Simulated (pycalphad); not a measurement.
Freezing of Sn-Zn alloys with rising Zn

CALPHAD calculation (pycalphad, COST 507 light-alloy database (1999)), 1 atm. The data set is of 1999 and partly superseded. Amounts are mole fractions of atoms.

Scheil-Gulliver runs (no diffusion in the solid, steps of 2 K) beside full equilibrium.

| alloy | liquidus (K) | Scheil, half solid (K) | Scheil, 80 % solid (K) | Scheil, invariant end (K) | liquid left at that end | equilibrium solidus (K) |
|---|---|---|---|---|---|---|
| Sn-22.1Zn (at.%) | 517 | at the invariant end | at the invariant end | 472 | 0.90 | 472 |
| Sn-33.15Zn (at.%) | 560 | at the invariant end | at the invariant end | 472 | 0.77 | 472 |
| Sn-44.2Zn (at.%) | 594 | at the invariant end | at the invariant end | 472 | 0.64 | 472 |
| Sn-66.3Zn (at.%) | 634 | 559 | at the invariant end | 472 | 0.39 | 472 |
